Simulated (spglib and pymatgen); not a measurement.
The cell below is in an arbitrary setting: basis, origin, orientation and order of atoms are not standard.

```
CELL_PARAMETERS angstrom
     -1.05313    -5.62351    -3.45893
      6.41735     2.03132     5.19627
      3.65748     4.77303     7.53291
ATOMIC_POSITIONS crystal
  F  0.72380 0.88881 0.87457
  F  0.71107 0.55972 0.86184
  F  0.71107 0.23063 0.86184
  F  0.05289 0.06978 0.69360
  F  0.05289 0.39887 0.69360
  F  0.04016 0.74069 0.68087
  Li 0.38198 0.98142 0.77772
  Li 0.38198 0.64809 0.77772
  Sn 0.38198 0.81475 0.27772
```

Q: Reduce this cell to its standard setting and name the space group.

A: Trigonal, point group -3m, Pearson symbol hP9; the primitive cell holds 9 atoms. Sites, in one of the equivalent choices of origin:

Space group P-31m (No. 162); a = b = 4.910 Å, c = 4.538 Å, α = β = 90.00°, γ = 120.00°

```tsv
atom	site	symmetry	x	y	z
Li	2d	3.2	0.3333	0.6667	0.5000
Sn	1a	-3.m	0.0000	0.0000	0.0000
F	6k	..m	0.3291	0.3291	0.2550
```

Structure: Materials Project mp-1205739, relaxed with DFT. By spglib and pymatgen, symprec 0.01 Å.
